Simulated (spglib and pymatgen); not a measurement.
This cell was written in a non-standard basis with a shifted origin.

```
CELL_PARAMETERS angstrom
      7.95801     3.95110     0.00000
     -7.93524     0.00000    -7.91218
      7.93524     3.95110     7.91218
ATOMIC_POSITIONS crystal
  Gd 0.37461 0.99866 0.98025
  Gd 0.66803 0.87148 0.11163
  Gd 0.87461 0.92346 0.40505
  Gd 0.16803 0.94668 0.68683
  S  0.01481 0.32899 0.31424
  S  0.12714 0.09606 0.59781
  S  0.62714 0.28068 0.28243
  S  0.52783 0.56473 0.30122
  S  0.02783 0.54115 0.77764
  S  0.41550 0.58946 0.80945
  S  0.91550 0.77408 0.49407
  S  0.51481 0.30541 0.79066
```

Q: Determine the space group and list the independent atoms.

A: Monoclinic, point group 2/m, Pearson symbol mP12; the primitive cell holds 12 atoms. Sites, in one of the equivalent choices of origin:

Space group P2₁/c (No. 14); a = 7.9580 Å, b = 3.9511 Å, c = 7.9122 Å, α = 90.00°, β = 90.16°, γ = 90.00°

```json
[
 {"atom": "Gd", "site": "4e", "symmetry": "1", "x": "0.2760", "y": "0.2124", "z": "0.1293"},
 {"atom": "S", "site": "4e", "symmetry": "1", "x": "0.0033", "y": "0.6577", "z": "0.1091"},
 {"atom": "S", "site": "4e", "symmetry": "1", "x": "0.6321", "y": "0.2382", "z": "0.1256"}
]
```

Coordinates from mp-1095479 of the Materials Project (computed, not measured). Worked out with spglib and pymatgen to 0.01 Å.
